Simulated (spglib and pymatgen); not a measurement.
**Ho(SiPd)2 in I4/mmm**

Space group I4/mmm (No. 139); a = b = 4.117 Å, c = 9.930 Å, α = β = γ = 90.00°

```tsv
atom	site	symmetry	x	y	z
Ho	2a	4/mmm	0.0000	0.0000	0.0000
Si	4e	4mm	0.0000	0.0000	0.3840
Pd	4d	-4m2	0.0000	0.5000	0.2500
```

Q: Do the factor-group analysis of the Γ-point phonons.

A: Point group 4/mmm, 5 atoms in the primitive cell, 15 modes. Γ = A1g + B1g + 2Eg + 3A2u + 3Eu. Acoustic: A2u + Eu. IR active: 2A2u + 2Eu. Raman active: A1g + B1g + 2Eg. Silent: none. (Labels as in phonopy's character tables, standard setting.)

Q: Which tensor components does the point group allow?

A: 
```
Quantity                                                                                Value
------------------------  -------------------------------------------------------------------
Point group                                                                             4/mmm
Centre of inversion                                                                       yes
Chiral (Sohncke) group                                                                     no
Spontaneous polarisation                                                            forbidden
Dielectric tensor                                       2 independent; non-zero ε11, ε22, ε33
Piezoelectric tensor                                                                 all zero
Elastic tensor            6 independent; non-zero C11, C12, C13, C22, C23, C33, C44, C55, C66
```

(Cartesian frame: a along x, b in the xy plane; Voigt indices.)

The structure is the DFT-relaxed one (GGA, GGA+U or r2SCAN) of Materials Project entry mp-4148. Worked out with spglib and pymatgen to 0.01 Å.
